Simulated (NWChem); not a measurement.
```csv
,SMILES,formula,geometry optimised at
A,C=C/C=N/C,C4H7N,PBE0/def2-SVP
B,[CH3][Mg][S]C,C2H6MgS,PBE0/def2-SVP
C,C[O][Be][Br],CH3BeBrO,PBE-D3(BJ)/def2-SVP
D,[CH3][Sn]([OH])([Cl])[Cl],CH4Cl2OSn,PBE0/def2-SVP
```

Rank by dipole moment, lowest first, as NWChem gives it at Hartree-Fock/def2-SVP; def2 core potentials past Kr. Flexible species stand in one conformer each, which need not be the lowest.

A (1.29 D), B (1.76 D), D (2.14 D), C (2.51 D)
